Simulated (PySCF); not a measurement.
Gas-phase reaction: 4 SiHCl + Si2H6 → SiCl4 + 5 SiH2

Energies from PySCF, thermal terms from the rigid-rotor harmonic-oscillator model, ideal gas at 1 bar. † marks an energy on the PBE0/def2-TZVP geometry and frequencies. MP2 and CCSD(T) freeze the core. All species are closed-shell singlets. SiHCl: computed as isolated molecules; such fragments, hydroxides, amides, oligomers or adducts are transient or little studied in the gas. MP2 isn't extrapolated to the basis-set limit. CCSD(T) isn't extrapolated to the basis-set limit.

MP2/def2-SVP† gives ΔH°(298 K) = 355 kJ.

Question: What do PBE/def2-TZVP†, ωB97M-V/def2-TZVP†, CCSD(T)/def2-TZVPP† give?

Answer: PBE/def2-TZVP†: 421 kJ; ωB97M-V/def2-TZVP†: 371 kJ; CCSD(T)/def2-TZVPP†: 361 kJ. For scale, ΔH°(298 K) is 355 kJ at this level, 371 kJ at ωB97M-V/def2-TZVP†, and runs from 342 to 446 kJ over the 19 levels computed.
